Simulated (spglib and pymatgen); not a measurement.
```yaml
crystal:
  lattice:
    - [-2.11223, 2.11223, 10.07146]
    - [2.11223, -2.11223, 10.07146]
    - [2.11223, 2.11223, -10.07146]
  atoms:
    - { symbol: Ba, position: [0.58902, 0.58902, 0.00000] }
    - { symbol: Ba, position: [0.41098, 0.41098, 0.00000] }
    - { symbol: Zn, position: [0.00000, 0.00000, 0.00000] }
    - { symbol: Zn, position: [0.25000, 0.75000, 0.50000] }
    - { symbol: Zn, position: [0.75000, 0.25000, 0.50000] }
    - { symbol: As, position: [0.17494, 0.17494, 0.00000] }
    - { symbol: As, position: [0.82506, 0.82506, 0.00000] }
    - { symbol: O, position: [0.50000, 0.00000, 0.50000] }
    - { symbol: O, position: [0.00000, 0.50000, 0.50000] }
```

Question: Give the reciprocal lattice vectors (with 2π) and the volume of the Brillouin zone.

Answer: rows in 1/Å:
```
0.0000  1.4873  0.3119
1.4873  0.0000  0.3119
1.4873  1.4873  0.0000
```

Zone volume 1.380 Å⁻³.

Question: Reduce the Γ-centred 12×12×12 Monkhorst–Pack mesh by symmetry and time reversal: how many points are left?

Answer: 163 of 1728.

The structure is the DFT-relaxed one (GGA, GGA+U or r2SCAN) of Materials Project entry mp-14769. By spglib and pymatgen, symprec 0.01 Å.
